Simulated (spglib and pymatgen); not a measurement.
A powder of TlPd5Se is tetragonal.

Simulated powder pattern, Cu Kα, λ = 1.54184 Å (kinematic, ideal powder, no thermal factors, no anomalous dispersion; the 18 strongest lines at most, above 1 %, up to 2θ = 90°):

| 2θ (°) | I/Imax (%) |
|---|---|
| 12.39 | 12 |
| 25.17 | 16 |
| 33.55 | 28 |
| 37.77 | 12 |
| 40.22 | 100 |
| 44.04 | 3.8 |
| 44.49 | 41 |
| 51.13 | 9.1 |
| 51.80 | 4.8 |
| 59.75 | 12 |
| 64.75 | 13 |
| 70.07 | 14 |
| 74.05 | 9.6 |
| 74.93 | 5.4 |
| 77.46 | 5.5 |
| 79.04 | 27 |
| 86.89 | 8.0 |
| 88.93 | 4.5 |

Q: What lattice and cell parameters give these lines?

A: Centring P, a = 4.072 Å, b = 4.072 Å, c = 7.146 Å, α = 90.00°, β = 90.00°, γ = 90.00°. Lines: 12.39° (001), 25.17° (101), 33.55° (111), 37.77° (003), 40.22° (112), 44.04° (103), 44.49° (200), 51.13° (004), 51.80° (211), 59.75° (203), 64.75° (220), 70.07° (204), 74.05° (115), 74.93° (311), 77.46° (223), 79.04° (312), 86.89° (224), 88.93° (116). The structure behind the pattern has space group P4/mmm (No. 123); the lines alone need not fix it.

Coordinates from mp-1025248 of the Materials Project (computed, not measured). Worked out with spglib and pymatgen to 0.01 Å.
